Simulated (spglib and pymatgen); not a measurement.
**Sr₂Co(BrO)₂ structure problem**

The cell below is in an arbitrary setting: basis, origin, orientation and order of atoms are not standard.

```
CELL_PARAMETERS angstrom
     -2.97604     0.27527     2.81044
      7.99049    -4.34141     5.89213
      4.62413    -0.06239     7.89710
ATOMIC_POSITIONS crystal
  Br 0.57597 0.89132 0.56642
  Br 0.88573 0.54620 0.60178
  Co 0.23085 0.71876 0.08410
  O  0.73085 0.21876 0.58410
  O  0.73085 0.71876 0.08410
  Sr 0.42037 0.31352 0.29982
  Sr 0.04133 0.12400 0.86838
```

Task: Determine the space group and list the independent atoms.

Result: Tetragonal, point group 4/mmm, Pearson symbol tI14; the primitive cell holds 7 atoms. Sites, in one of the equivalent choices of origin:

Space group I4/mmm (No. 139); a = b = 4.1026 Å, c = 17.3592 Å, α = β = γ = 90.00°

```json
[
 {"atom": "Sr", "site": "4e", "symmetry": "4mm", "x": "0.0000", "y": "0.0000", "z": "0.4052"},
 {"atom": "Co", "site": "2a", "symmetry": "4/mmm", "x": "0.0000", "y": "0.0000", "z": "0.0000"},
 {"atom": "Br", "site": "4e", "symmetry": "4mm", "x": "0.0000", "y": "0.0000", "z": "0.1726"},
 {"atom": "O", "site": "4c", "symmetry": "mmm.", "x": "0.0000", "y": "0.5000", "z": "0.0000"}
]
```

Coordinates from mp-23114 of the Materials Project (computed, not measured). (spglib and pymatgen; tolerance 0.01 Å.)
